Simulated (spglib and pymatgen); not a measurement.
Space group Cmcm (No. 63); a = 5.130 Å, b = 12.212 Å, c = 20.113 Å, α = 90.00°, β = 90.00°, γ = 90.00°

```json
[
 {"atom": "K", "site": "8f", "symmetry": "m..", "x": "0.0000", "y": "0.1613", "z": "0.0516"},
 {"atom": "Sr", "site": "4c", "symmetry": "m2m", "x": "0.0000", "y": "0.3416", "z": "0.2500"},
 {"atom": "In", "site": "8f", "symmetry": "m..", "x": "0.0000", "y": "0.1221", "z": "0.6302"},
 {"atom": "In", "site": "8f", "symmetry": "m..", "x": "0.0000", "y": "0.4568", "z": "0.0710"},
 {"atom": "In", "site": "4c", "symmetry": "m2m", "x": "0.0000", "y": "0.0448", "z": "0.2500"},
 {"atom": "In", "site": "8f", "symmetry": "m..", "x": "0.0000", "y": "0.6392", "z": "0.1744"}
]
```

Describe the stacking of atomic layers parallel to (100) and the surface mesh of an ideal cut.

Surface mesh 12.212 Å × 20.113 Å, angle 90.0°, area 245.62 Å². The stacking repeats (up to a lateral shift) every 2.565 Å. Layers (atoms within 0.1 Å grouped), per mesh:

| layer | height (Å) | atoms | gap to next (Å) |
|---|---|---|---|
| 1 | 0.00 | In14 K4 Sr2 | 2.57 |

Coordinates from mp-867362 of the Materials Project (computed, not measured). (spglib and pymatgen; tolerance 0.01 Å.)
